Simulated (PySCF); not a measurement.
Gas-phase reaction: 3 ICl + B ⇌ BI3 + 3 Cl

Computed with PySCF (xtb for GFN2) and rigid-rotor harmonic-oscillator thermochemistry at 1 bar. † marks an energy on the PBE0/def2-TZVP geometry and frequencies; other levels use their own. MP2 and CCSD(T) freeze the core. Open shells (unrestricted): B (multiplicity 2, electronic degeneracy 6), Cl (multiplicity 2, electronic degeneracy 6); the rest are closed-shell singlets. GFN2 has no spin-polarisation term. Spin-orbit splitting is ignored; it lowers the true energy and changes the entropy of B, Cl. I: scalar-relativistic def2 core potential, no spin-orbit coupling. MP2 isn't extrapolated to the basis-set limit; its ΔH°(298 K) is -420.2 kJ in def2-SVP and -325.9 kJ in def2-TZVPP. CCSD(T) isn't extrapolated to the basis-set limit; its ΔH°(298 K) is -377.5 kJ in def2-SVP and -290.5 kJ in def2-TZVPP. The harmonic model lacks anharmonicity and excited electronic states, which grow with temperature; levels with a mode under 35 cm⁻¹ are left out. Soft modes under 120 cm⁻¹ make the harmonic entropy rough for BI3.

| level | ΔE electronic, kJ | ΔH°(298 K), kJ | ΔS°(298 K), J/K | ΔG°(1400 K), kJ |
|---|---|---|---|---|
| CCSD(T)/def2-SVP† | -384 | -378 | -41 | -330 |
| GFN2-xTB | -380 | -373 | -43 | -323 |
| HF/def2-TZVP† | -383 | -376 | -41 | -329 |
| MP2/def2-SVP† | -427 | -420 | -41 | -373 |
| MP2/def2-TZVPP† | -332 | -326 | -41 | -279 |
| PBE0/def2-TZVP | -273 | -266 | -41 | -219 |
| r2SCAN/def2-TZVP† | -280 | -274 | -41 | -227 |
| LDA/def2-TZVP† | -216 | -209 | -41 | -162 |
ΔH° is lowest at MP2/def2-SVP† and highest at LDA/def2-TZVP†. No reference value is set beside these.
